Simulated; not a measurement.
# Habitual settings against a tight run: YbGe2Pd2 (P1, 5 atoms in the cell)

Self-consistent single point.

```
CELL_PARAMETERS angstrom
     -2.17095     2.17095     5.04375
      2.17095    -2.17095     5.04375
      2.17095     2.17095    -5.04375
ATOMIC_POSITIONS crystal
  Yb 0.99675 0.00148 0.99635
  Ge 0.61802 0.62348 0.99493
  Ge 0.38317 0.37637 0.01228
  Pd 0.25357 0.74694 0.50095
  Pd 0.74848 0.25173 0.49549
```

Method of the run: PBEsol, default PAW files made with PBE (plane waves).

Base settings: basis.ecutwfc = 420 eV; kpoints.mp_grid.grid = 6 6 7; hamiltonian.xc = pbesol; hamiltonian.pseudopotentials = {kind: paw} (the program's default PAW files); scf.occupations.method = cold; scf.occupations.width = 0.05 eV.

Tight run (finer mesh or higher cutoff; not a proven limit): basis.ecutwfc: 420 eV → 590 eV; kpoints.mp_grid.grid: 6 6 7 → 9 9 10; scf.convergence.dr2_threshold: default (1e-07 eV) → 1e-09 eV. It gave Fermi level (on the code's own zero) 14.54 eV; pressure -4.89 GPa; largest force (vector length) 0.484 eV/Å.

Quick runs, as changes from the base:
- A: the base itself
- B: basis.ecutwfc: 420 eV → 295 eV; kpoints.mp_grid.grid: 6 6 7 → 4 4 4
- C: basis.ecutwfc: 420 eV → 250 eV; kpoints.mp_grid.grid: 6 6 7 → 3 3 3
- D: basis.ecutwfc: 420 eV → 335 eV; kpoints.mp_grid.grid: 6 6 7 → 6 6 6; scf.occupations.method: cold → methfessel_paxton; scf.occupations.width: 0.05 eV → 0.5 eV
- E: basis.ecutwfc: 420 eV → 335 eV; kpoints.mp_grid.grid: 6 6 7 → 2 2 2; kpoints.mp_grid.shift: default → 0.5 0.5 0.5
- F: basis.ecutwfc: 420 eV → 210 eV; kpoints.mp_grid.grid: 6 6 7 → 8 8 8; scf.occupations.method: cold → gaussian; scf.occupations.width: 0.05 eV → 0.2 eV

Energies are extrapolated to zero smearing width, which holds to low order in the width alone.

Dashes: time of B, C, E, under 30 s.

The count of work is k-points × plane waves × bands × iterations; it is no time. Core times come from one kind of shared machine and are given to one figure; runs under 30 s give none.

Pressures in the table are the program's without its Pulay estimate, at a fixed set of plane waves; the tight run's value above holds the estimate.

The starting cell comes from a database of computed structures (which also holds hypothetical and non-ambient phases and stackings), without a prior relaxation at this level. Its atoms were displaced at random from the sites of space group no. 139. Spin polarisation is off. In the base run, with a pressure of about -5 GPa the cell is away from its equilibrium volume at this level.

| run | energy less tight (meV/atom) | pressure less tight (GPa) | largest miss in a force vector (eV/Å) | count of work / tight | core time / tight (rough) |
|---|---|---|---|---|---|
| A | 0.1 | -0.09 | 0.018 | 0.16 | 0.3 |
| B | 222.9 | -15.72 | 0.200 | 0.022 | – |
| C | 1540.5 | -86.90 | 0.226 | 0.0062 | – |
| D | 48.4 | -2.46 | 0.020 | 0.13 | 0.1 |
| E | 67.1 | -1.79 | 1.038 | 0.0038 | – |
| F | 6842.0 | -285.43 | 0.619 | 0.070 | 0.1 |

Among the runs at the tight run's level, the energy misses run from 0.1 to 6842.0 meV/atom.

Keys are those of the program.
